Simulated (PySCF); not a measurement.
Gas-phase reaction: H3SiCCH + C3H6 (cyclic) = vinylsilane + C3H4 (propyne)

Energies from PySCF, thermal terms from the rigid-rotor harmonic-oscillator model, ideal gas at 1 bar. † marks an energy on the PBE0/def2-TZVP geometry and frequencies; other levels use their own. MP2 and CCSD(T) freeze the core. 6-31G* has spherical d functions here. All species are closed-shell singlets. B3LYP is the form with VWN-RPA correlation. MP2 isn't extrapolated to the basis-set limit; its ΔH°(298 K) is 4.7 kJ in def2-SVP and 2.5 kJ in def2-TZVPP. CCSD(T) isn't extrapolated to the basis-set limit; its ΔH°(298 K) is -7.5 kJ in def2-SVP and -8.9 kJ in def2-TZVPP. The harmonic model lacks anharmonicity and excited electronic states, which grow with temperature; levels with a mode under 35 cm⁻¹ are left out. Internal rotation in vinylsilane is treated as a harmonic vibration of one conformer, which makes the entropy rough.

```
level              ΔE electronic, kJ  ΔH°(298 K), kJ  ΔS°(298 K), J/K  ΔG°(1800 K), kJ
-----------------  -----------------  --------------  ---------------  ---------------
B3LYP/def2-TZVP†                 -14             -19               28              -76
BLYP/def2-TZVP†                  -22             -26               28              -83
CCSD(T)/def2-SVP†                 -3              -7               28              -65
HF/6-31G*                         -7             -11               27              -67
HF/def2-TZVP†                    -15             -19               28              -77
M06-2X/def2-TZVP†                  6               2               28              -56
MP2/def2-SVP†                      9               5               28              -53
PBE0/def2-QZVP†                    4               0               28              -57
PBE0/def2-TZVP                     5               0               28              -57
```
ΔH° is lowest at BLYP/def2-TZVP† and highest at MP2/def2-SVP†. No reference value is set beside these.
